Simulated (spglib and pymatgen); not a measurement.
## ZrVSi: a form to analyse

A powder of ZrVSi is tetragonal.

Simulated powder pattern, Cu Kα, λ = 1.54184 Å (kinematic, ideal powder, no thermal factors, no anomalous dispersion; the 18 strongest lines at most, above 1 %, up to 2θ = 90°):

| 2θ (°) | I/Imax (%) |
|---|---|
| 27.18 | 34 |
| 34.45 | 26 |
| 34.79 | 86 |
| 36.69 | 100 |
| 37.33 | 34 |
| 42.81 | 52 |
| 44.97 | 24 |
| 49.51 | 52 |
| 57.40 | 8.8 |
| 61.93 | 31 |
| 62.58 | 19 |
| 63.61 | 27 |
| 69.10 | 13 |
| 69.92 | 17 |
| 72.63 | 16 |
| 84.24 | 16 |
| 84.62 | 12 |
| 88.16 | 12 |

Problem. Assign Miller indices and find the cell.

Solution. Centring P, a = 3.6819 Å, b = 3.6819 Å, c = 7.2265 Å, α = 90.00°, β = 90.00°, γ = 90.00°. Lines: 27.18° (101), 34.45° (110), 34.79° (102), 36.69° (111), 37.33° (003), 42.81° (112), 44.97° (103), 49.51° (200), 57.40° (211), 61.93° (212), 62.58° (114), 63.61° (203), 69.10° (213), 69.92° (105), 72.63° (220), 84.24° (311), 84.62° (223), 88.16° (312). The structure behind the pattern has space group P4/nmm, origin choice 1 (No. 129); the lines alone need not fix it.

The structure is the DFT-relaxed one (GGA, GGA+U or r2SCAN) of Materials Project entry mp-5541. By spglib and pymatgen, symprec 0.01 Å.
